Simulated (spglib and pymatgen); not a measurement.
Total pair distribution g(r) of the ideal crystal, all pairs weighted alike, broadened by a Gaussian of σ = 0.08 Å:

(r (Å), g(r)): (1.9, 0.00); (2.0, 0.14); (2.1, 1.45); (2.2, 3.16); (2.3, 1.50); (2.4, 0.15); (2.5, 0.00); (2.6, 0.00); (2.7, 0.00); (2.8, 0.00); (2.9, 0.11); (3.0, 0.62); (3.1, 0.76); (3.2, 0.40); (3.3, 0.67); (3.4, 1.37); (3.5, 2.49); (3.6, 2.73); (3.7, 2.17); (3.8, 2.22); (3.9, 1.92); (4.0, 1.28); (4.1, 1.24); (4.2, 0.88); (4.3, 0.71); (4.4, 0.85); (4.5, 0.46); (4.6, 0.08); (4.7, 0.06); (4.8, 0.38); (4.9, 0.87); (5.0, 0.99); (5.1, 0.79); (5.2, 0.46); (5.3, 0.28); (5.4, 0.41); (5.5, 0.72); (5.6, 0.96); (5.7, 1.20); (5.8, 0.89); (5.9, 0.63); (6.0, 0.95)

Question: Which structure gives this pair distribution?
A) Bi12Rh3Cl2, Fddd, origin choice 1 (No. 70), a = 7.3707 Å, b = 16.7831 Å, c = 32.1716 Å, α = β = γ = 90.00°
B) Ce10Ga5Cl4, I4/mcm (No. 140), a = b = 7.7837 Å, c = 31.2747 Å, α = β = γ = 90.00°
C) Ga3Bi5Cl12, R3c, hexagonal axes (No. 161), a = b = 12.0713 Å, c = 30.9725 Å, α = β = 90.00°, γ = 120.00°
D) Al3Bi5Cl12, R-3c, hexagonal axes (No. 167), a = b = 11.8768 Å, c = 30.1522 Å, α = β = 90.00°, γ = 120.00°

Answer: C, Ga3Bi5Cl12, R3c, hexagonal axes (No. 161), a = b = 12.0713 Å, c = 30.9725 Å, α = β = 90.00°, γ = 120.00°

Other candidates: Ce10Ga5Cl4, DFT-relaxed, Materials Project mp-30276; Al3Bi5Cl12, DFT-relaxed, Materials Project mp-646102; Bi12Rh3Cl2, DFT-relaxed, Materials Project mp-1195274.

Coordinates from mp-569854 of the Materials Project (computed, not measured). Worked out with spglib and pymatgen to 0.01 Å.
